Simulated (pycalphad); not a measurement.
Effect of Al content in Cu-Al

Computed with pycalphad from the COST 507 light-alloy database (1999), at 1 atm. The database dates from 1999; later assessments differ in places, in temperatures and in the compounds included. Amounts are mole fractions of atoms. Diffusion is slow at the low end, where real alloys seldom reach equilibrium.

| alloy | liquidus (K) | first solid | solidus (K) | phases at 650 K |
|---|---|---|---|---|
| Cu-2.96Al (at.%) | ___ | fcc | ___ | fcc 1.00 |
| Cu-8.9Al (at.%) | 1350 | fcc | 1348 | fcc 1.00 |
| Cu-11.86Al (at.%) | 1341 | fcc | 1336 | fcc 1.00 |
| Cu-17.79Al (at.%) | 1312 | fcc | 1309 | fcc 1.00 |
| Cu-23.72Al (at.%) | 1319 | bcc | 1319 | fcc 0.57, GAMMA_D83 0.43 |
| Cu-47.44Al (at.%) | 1133 | bcc | 898 | ALCU_ETA 0.51, ALCU_ZETA 0.49 |

**Question.** What belongs in the gaps?

**Answer.** 
- Cu-2.96Al (at.%), liquidus (K): 1359
- Cu-2.96Al (at.%), solidus (K): 1359

Database names, with the compositions (at.%) that they take in these runs: GAMMA_D83: Cu 69 Al 31; ALCU_ETA: Cu 50 Al 49; ALCU_ZETA: Cu 55 Al 45.
